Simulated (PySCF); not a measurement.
Gas-phase reaction: 3 HBO2 + 3 H2 ⇌ 2 B(OH)3 + BH3

Computed with PySCF (xtb for GFN2) and rigid-rotor harmonic-oscillator thermochemistry at 1 bar. † marks an energy on the PBE0/def2-TZVP geometry and frequencies; other levels use their own. CCSD(T) freezes the core. All species are closed-shell singlets. B3LYP is the form with VWN-RPA correlation. CCSD(T) isn't extrapolated to the basis-set limit; its ΔH°(298 K) is -235.9 kJ in def2-SVP and -270.5 kJ in def2-TZVPP. The harmonic model lacks anharmonicity and excited electronic states, which grow with temperature; levels with a mode under 35 cm⁻¹ are left out. Internal rotation in B(OH)3 is treated as a harmonic vibration of one conformer, which makes the entropy rough.

ΔH° and ΔS° at 298 K: B3LYP/def2-TZVP† -219 kJ, -391 J/K; CCSD(T)/def2-TZVPP† -271 kJ, -391 J/K; GFN2-xTB -154 kJ, -395 J/K.

Question: With the heat capacities included, give log10 K (1 bar) at 500, 1200, 1400, 1800, 2500 K from B3LYP/def2-TZVP†, CCSD(T)/def2-TZVPP†, GFN2-xTB.

Answer: 
```
T (K)  B3LYP/def2-TZVP†  CCSD(T)/def2-TZVPP†  GFN2-xTB
-----  ----------------  -------------------  --------
500                 2.2                  7.6      -4.7
1200              -11.6                 -9.3     -14.5
1400              -12.9                -11.0     -15.5
1800              -14.7                -13.2     -16.7
2500              -16.3                -15.2     -17.8
```
